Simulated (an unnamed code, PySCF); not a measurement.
A series of proton affinity values:

A. CC(C)O [propan-2-ol] + H+ -> CC(C)[OH2+]
B. CCO + H+ → CC[OH2+]
C. O=[Si](F)F + H+ → [OH+]=[Si](F)F
D. COC [methoxymethane] + H+ -> C[OH+]C

Quantity: proton affinity (enthalpy at 298 K, with B3LYP-D3(BJ) rigid-rotor harmonic-oscillator terms from PySCF), kcal/mol. Each molecule is optimised on its own at B3LYP-D3(BJ)/def2-TZVP (unnamed code), one conformer each, not searched for the lowest. Correlated levels leave the core frozen unless marked. Spin-orbit coupling is left out. No relativistic terms. Basis-set limits of correlation are two-point, X^-3; Hartree-Fock from the larger set. [CCSD(T)-MP2]/basis is that difference in the basis named. Positive means that the reaction releases energy.

```tsv
	RI-HF/cc-pV(Q+d)Z (unnamed code)	r2SCAN/def2-TZVPD (unnamed code)	r2SCAN-D4/def2-TZVPD (unnamed code + dftd4)	RI-MP2/CBS(cc-pV(T+d)Z,cc-pV(Q+d)Z)+[CCSD(T)-MP2]/cc-pV(T+d)Z (unnamed code)
A	196.2	191.8	191.7	[?]
B	191.3	186.3	186.2	[?]
C	194.7	183.5	183.5	[?]
D	195.2	187.8	187.7	[?]
```

Q: Some entries are withheld; supply them.

A: 
- A, RI-MP2/CBS(cc-pV(T+d)Z,cc-pV(Q+d)Z)+[CCSD(T)-MP2]/cc-pV(T+d)Z (unnamed code): 190.4
- B, RI-MP2/CBS(cc-pV(T+d)Z,cc-pV(Q+d)Z)+[CCSD(T)-MP2]/cc-pV(T+d)Z (unnamed code): 185.9
- C, RI-MP2/CBS(cc-pV(T+d)Z,cc-pV(Q+d)Z)+[CCSD(T)-MP2]/cc-pV(T+d)Z (unnamed code): 184.2
- D, RI-MP2/CBS(cc-pV(T+d)Z,cc-pV(Q+d)Z)+[CCSD(T)-MP2]/cc-pV(T+d)Z (unnamed code): 189.3
